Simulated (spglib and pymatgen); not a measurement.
Simulated powder pattern, Cu Kα, λ = 1.54184 Å (kinematic, ideal powder, no thermal factors, no anomalous dispersion; the 14 strongest lines at most, above 1 %, up to 2θ = 90°):

```tsv
2θ (°)	I/Imax (%)
14.54	20
20.60	22
20.63	36
24.22	100
29.31	26
31.99	16
32.88	25
36.08	13
36.10	9.4
47.19	14
49.61	9.6
54.31	7.5
56.47	9.9
56.51	6.7
```

**Question.** Which structure gives this pattern?
A) LiMoP2O7, C2 (No. 5), a = 6.7137 Å, b = 8.4779 Å, c = 4.5964 Å, α = γ = 90.00°, β = 103.13°
B) LiTi2(PO4)3, R-3c, hexagonal axes (No. 167), a = b = 8.6227 Å, c = 21.0816 Å, α = β = 90.00°, γ = 120.00°
C) LiTiPO5, Pnma (No. 62), a = 7.3364 Å, b = 6.3734 Å, c = 7.2146 Å, α = β = γ = 90.00°
D) LiFeP2O7, C2 (No. 5), a = 6.6073 Å, b = 8.2224 Å, c = 4.5660 Å, α = γ = 90.00°, β = 103.77°

**Answer.** B, LiTi2(PO4)3, R-3c, hexagonal axes (No. 167), a = b = 8.6227 Å, c = 21.0816 Å, α = β = 90.00°, γ = 120.00°

Other candidates: LiMoP2O7, DFT-relaxed, Materials Project mp-26293; LiTiPO5, DFT-relaxed, Materials Project mp-6668; LiFeP2O7, DFT-relaxed, Materials Project mp-26181.

Coordinates from mp-18640 of the Materials Project (computed, not measured). By spglib and pymatgen, symprec 0.01 Å.
